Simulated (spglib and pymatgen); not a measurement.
A powder of HoInIr is hexagonal.

Simulated powder pattern, Cu Kα, λ = 1.54184 Å (kinematic, ideal powder, no thermal factors, no anomalous dispersion; the 18 strongest lines at most, above 1 %, up to 2θ = 90°):

```
2θ (°)  I/Imax (%)
------  ----------
23.97           14
26.45          9.9
33.09           83
36.00          100
36.99           33
42.16           48
43.72           38
45.88           28
49.08          8.2
51.23          9.4
56.61           11
60.34           16
64.06           28
66.66          9.1
67.80           34
78.16           12
78.38           11
84.70          9.9
```

Question: What lattice and cell parameters give these lines?

Answer: Centring P, a = b = 7.424 Å, c = 3.956 Å, α = β = 90.00°, γ = 120.00°. Lines: 23.97° (1 1 -2 0), 26.45° (1 0 -1 1), 33.09° (1 1 -2 1), 36.00° (2 0 -2 1), 36.99° (2 1 -3 0), 42.16° (3 0 -3 0), 43.72° (2 1 -3 1), 45.88° (0002), 49.08° (2 2 -4 0), 51.23° (3 1 -4 0), 56.61° (3 1 -4 1), 60.34° (2 1 -3 2), 64.06° (3 0 -3 2), 66.66° (4 1 -5 0), 67.80° (3 2 -5 1), 78.16° (5 0 -5 1), 78.38° (2 0 -2 3), 84.70° (4 1 -5 2). The structure behind the pattern has space group P-62m (No. 189); the lines alone need not fix it.

Coordinates from mp-13525 of the Materials Project (computed, not measured). Worked out with spglib and pymatgen to 0.01 Å.
